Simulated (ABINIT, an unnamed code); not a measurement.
An unnamed-code input for a self-consistent single point of V₃Re (P1, 4 atoms in the cell) (DFT, LDA (PW92), plane waves, PAW files made with PBE):

Input for the unnamed code:
```yaml
# V3Re
crystal:
  lattice:
    - [0.000000, 3.001450, 3.001450]
    - [3.001450, 0.000000, 3.001450]
    - [3.001450, 3.001450, 0.000000]
  atoms:
    - { symbol: V, position_ang: [4.491325, 4.548361, 4.552056] }
    - { symbol: V, position_ang: [1.494194, 1.524812, 1.513922] }
    - { symbol: V, position_ang: [-0.029735, -0.059069, -0.061245] }
    - { symbol: Re, position_ang: [3.048564, 2.990246, 2.999613] }
kpoints:
  mp_grid: { grid: [5, 5, 5] }
hamiltonian:
  xc: lda
  pseudopotentials: { paw: { folder: ./paw }, kind: paw }
scf:
  occupations: { method: gaussian, width: 0.1 }
output:
  forces: true
  eigenvalues: true
  stress: true
```

Give the ABINIT input for the same structure, mesh, smearing and functional.

One input that does it (others would too):

```
# V3Re, JTH v2.0 LDA PAW
pp_dirpath "./"
pseudos "V.LDA_PW-JTH.xml, Re.LDA_PW-JTH.xml"
acell 4.2446912968 4.2446912968 4.2446912968 Angstrom
rprim
         0.0000000000    0.7071067812    0.7071067812
         0.7071067812    0.0000000000    0.7071067812
         0.7071067812    0.7071067812    0.0000000000
natom 4
ntypat 2
znucl 23 75
typat 1 1 1 2
xred
         0.7678110000    0.7488080000    0.7475770000
         0.2572990000    0.2470980000    0.2507260000
         0.9849110000    0.9946840000    0.9954090000
         0.4899790000    0.5094090000    0.5062880000
ecut 30
pawecutdg 60
pawxcdev 0
ixc 7
occopt 7
tsmear 0.00367493
nband 35
kptopt 1
ngkpt 5 5 5
nshiftk 1
shiftk 0 0 0
nstep 60
tolvrs 1.0e-12
prtwf 0
prtden 0
```

Basis, cutoffs, solver keys and any potentials are the target program's own. This input uses DFT, LDA (PW92), plane waves, PAW (JTH v2.0 LDA PAW). LDA parametrisations can differ slightly between programs.

The starting cell comes from a database of computed structures (which also holds hypothetical and non-ambient phases and stackings), without a prior relaxation at this level. Its atoms were displaced at random from the sites of space group no. 225.
